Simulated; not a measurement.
A run for the program: R-SVWN5/def2-TZVPP on C4H8 (SMILES C=CCC), a point of a torsion scan.

Input for the program:
```yaml
crystal:
  periodic: [false, false, false]
  atoms:
    - {symbol: C, position_ang: [0.14292608, 0.83191951, -1.72681868]}
    - {symbol: C, position_ang: [0.65452024, 0.51647464, -0.55200720]}
    - {symbol: C, position_ang: [-0.10849427, 0.27084285, 0.71515700]}
    - {symbol: C, position_ang: [-1.58293170, -0.06026687, 0.51832724]}
    - {symbol: H, position_ang: [-0.91701691, 0.91044056, -1.89591088]}
    - {symbol: H, position_ang: [0.77038900, 1.01168592, -2.58350768]}
    - {symbol: H, position_ang: [1.73074288, 0.45912886, -0.43940974]}
    - {symbol: H, position_ang: [0.37399402, -0.55314721, 1.24962549]}
    - {symbol: H, position_ang: [-0.01269861, 1.15769138, 1.35069385]}
    - {symbol: H, position_ang: [-2.03909715, -0.31292606, 1.47301026]}
    - {symbol: H, position_ang: [-1.69396931, -0.90815184, -0.15348132]}
    - {symbol: H, position_ang: [-2.12007678, 0.78760878, 0.10072413]}
basis:
  gaussian:
    orbitals: def2-TZVPP
hamiltonian:
  xc: {name: SVWN5}
scf: {lower_state_search: off}
```

Q: Predict the final total energy.

A: -155.7741 hartree.
